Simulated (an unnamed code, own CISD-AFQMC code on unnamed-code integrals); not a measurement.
OS, SMILES `O=S` (lower triplet) (charge 0, multiplicity 3). The linear singlet lies higher and needs more than one determinant, so no gap is given.

Z-matrix (Å, degrees):
```
O
S 1 1.4899
```
Charge 0, spin multiplicity 3.

Frozen-core energies in cc-pVTZ from the unnamed code at a geometry from B3LYP-D3(BJ)/def2-TZVP; the HF reference has <S^2> = 2.05 and the T1 diagnostic is 0.019.

```
level    energy (Ha)
-------  -----------
HF        -472.40250
MP2       -472.77824
CCSD      -472.79110
CCSD(T)   -472.80948
```

Q: Estimate the energies of CCSDT, phaseless AFQMC, CISD trial (own CISD-AFQMC code on the unnamed code integrals; ±0.36 mHa) and CCSDT(Q), and give each level's difference from CCSDT(Q).

A: 
```json
[
 {"level": "MP2", "energy (Ha)": "-472.77824", "difference from CCSDT(Q) (mHa)": "33.41"},
 {"level": "CCSD", "energy (Ha)": "-472.79110", "difference from CCSDT(Q) (mHa)": "20.55"},
 {"level": "CCSD(T)", "energy (Ha)": "-472.80948", "difference from CCSDT(Q) (mHa)": "2.17"},
 {"level": "CCSDT", "energy (Ha)": "-472.81006", "difference from CCSDT(Q) (mHa)": "1.59"},
 {"level": "phaseless AFQMC, CISD trial (own CISD-AFQMC code on the unnamed code integrals; ±0.36 mHa)", "energy (Ha)": "-472.80980", "difference from CCSDT(Q) (mHa)": "1.85"},
 {"level": "CCSDT(Q)", "energy (Ha)": "-472.81165", "difference from CCSDT(Q) (mHa)": "0.00"}
]
```
